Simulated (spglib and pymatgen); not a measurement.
Total pair distribution g(r) of the ideal crystal, all pairs weighted alike, broadened by a Gaussian of σ = 0.08 Å:

```
r (Å) | g(r)
      2.4 |  0.00
      2.5 |  0.01
      2.6 | ## 0.38
      2.7 | ################ 2.87
      2.8 | ########################### 4.95
      2.9 | ########### 1.98
      3.0 | # 0.18
      3.1 |  0.00
      3.2 |  0.00
      3.3 |  0.00
      3.4 |  0.00
      3.5 |  0.00
      3.6 |  0.00
      3.7 |  0.03
      3.8 | ### 0.55
      3.9 | ############# 2.28
      4.0 | ########### 1.97
      4.1 | ## 0.36
      4.2 |  0.02
      4.3 | # 0.18
      4.4 | ########## 1.87
      4.5 | ############################## 5.42
      4.6 | ############################ 5.12
      4.7 | ######## 1.48
      4.8 | # 0.11
      4.9 |  0.00
      5.0 |  0.01
      5.1 | # 0.14
      5.2 | ##### 0.88
      5.3 | ############## 2.54
      5.4 | ################# 3.10
      5.5 | ###### 1.01
      5.6 |  0.07
      5.7 |  0.00
      5.8 |  0.00
      5.9 |  0.00
      6.0 |  0.00
```

Question: Pick the candidate that matches the pair distribution.
(A) Cs2LiBr3, Cmcm (No. 63), a = 4.4485 Å, b = 24.3685 Å, c = 8.1188 Å, α = β = γ = 90.00°
(B) CsLi2Cl3, Immm (No. 71), a = 4.5484 Å, b = 5.1947 Å, c = 12.2972 Å, α = β = γ = 90.00°
(C) CsLi2I3, P-4m2 (No. 115), a = b = 4.5953 Å, c = 10.8157 Å, α = β = γ = 90.00°
(D) CsGeI3, Cm (No. 8), a = 8.6692 Å, b = 9.0267 Å, c = 5.9886 Å, α = γ = 90.00°, β = 92.05°

Answer: C, CsLi2I3, P-4m2 (No. 115), a = b = 4.5953 Å, c = 10.8157 Å, α = β = γ = 90.00°

Other candidates: CsLi2Cl3, DFT-relaxed, Materials Project mp-569117; CsGeI3, DFT-relaxed, Materials Project mp-642690; Cs2LiBr3, DFT-relaxed, Materials Project mp-1095674.

Structure: Materials Project mp-569055, relaxed with DFT. Analysis: spglib and pymatgen, 0.01 Å.
